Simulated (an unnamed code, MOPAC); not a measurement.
Molecule: C$_{4}$H$_{11}$N, net charge 0, singlet state. SMILES: CC(C)CN
Geometry: optimised at B3LYP-D3(BJ)/def2-TZVP (unnamed code).

PM7 beside other levels, property by property. Terms: each state is the SCF solution reached for its charge and spin; valence correlation only; no dispersion term unless named; no spin-orbit coupling; PM7 with its own dispersion and hydrogen-bond terms; non-relativistic; UHF or UKS for open shells; 6-31G* and kin with 6d, 5d where marked. CBS(X,Y): correlation extrapolated as X^-3; Hartree-Fock from the larger set. The bracket is a focal-point correction in the basis named. Ab initio and DFT rows: single points at B3LYP-D3(BJ) geometries (unnamed code), with unscaled harmonic terms from B3LYP/6-31G* (unnamed code) at its own minima, enthalpies of formation by atomisation with measured atoms. Semi-empirical rows: MOPAC heats of formation at their own minima for 298 K; differences of heats of formation at the shared geometry for vertical values.

Measured values: CRC Handbook, as tabulated in the package chemicals; they hold spin-orbit and core effects, anharmonicity and other conformers. For CC(C)CN (enthalpy of formation at 298 K) the tabulated value and CCSD(T)/CBS(cc-pVTZ,cc-pVQZ) (unnamed code) part by 3.6 kcal/mol: another conformer or state, missing terms or a fault of the table's entry are possible. Coupled cluster (unnamed code) is a level with limits of its own, used here on species with T1 under 0.025 (0.045 for open shells) and stable references: (a) RI-MP2/CBS(aug-cc-pVTZ,aug-cc-pVQZ)+[CCSD(T)-MP2]/aug-cc-pVTZ; (b) RI-MP2/CBS(cc-pVTZ,cc-pVQZ)+[CCSD(T)-MP2]/cc-pVTZ; (c) CCSD(T)/CBS(cc-pVTZ,cc-pVQZ).

```csv
property,PM7 (MOPAC),B3LYP/STO-3G (unnamed code),MP2/6-31G* (unnamed code),wB97M-V/def2-TZVPD (unnamed code),to compare with
"C-H bond dissociation enthalpy at 298 K, to CC(C)[CH]N + H atom (kcal/mol)",68.2,114.8,85.2,91.2,92.8 coupled cluster (c)
enthalpy of formation at 298 K (kcal/mol),-19.3,-271.7,103.7,-23.8,-23.6 measured
"H-N bond dissociation enthalpy at 298 K, to CC(C)C[NH] + H atom (kcal/mol)",88.6,108.6,88.9,97.8,99.3 coupled cluster (c)
"C-C bond dissociation enthalpy at 298 K, to C[CH]C + [CH2]N (CH4N) (kcal/mol)",40.2,94.0,85.0,79.2,81.9 coupled cluster (b)
vertical ionisation energy to the doublet (eV),9.03,7.41,9.04,9.35,9.51 coupled cluster (a)
"C-H bond dissociation enthalpy at 298 K, to C[C](C)CN + H atom (kcal/mol)",72.8,121.2,89.3,95.8,97.3 coupled cluster (c)
```

As the rows show:
- C-H bond dissociation enthalpy at 298 K, to CC(C)[CH]N + H atom: PM7 lies 24.6 kcal/mol below coupled cluster.
- enthalpy of formation at 298 K: PM7 lies 4.3 kcal/mol above the measured value.
- H-N bond dissociation enthalpy at 298 K, to CC(C)C[NH] + H atom: PM7 lies 10.7 kcal/mol below coupled cluster.
- C-C bond dissociation enthalpy at 298 K, to C[CH]C + [CH2]N (CH4N): PM7 lies 41.7 kcal/mol below coupled cluster.
- vertical ionisation energy to the doublet: PM7 lies 0.48 eV below coupled cluster.
- C-H bond dissociation enthalpy at 298 K, to C[C](C)CN + H atom: PM7 lies 24.5 kcal/mol below coupled cluster.

The properties are those with a value to compare with, at most eight drawn at random. No case is left out for the size of its miss. Left out are saddle points of the reference geometry, anions that the best level run finds unbound, excited spin states, species near biochemistry, 298 K rows of species without real B3LYP wavenumbers, cases with under five habitual levels, runs that failed or that the program found above a lower state of the same kind, table entries that another table contradicts, and a share of species set aside by lot.
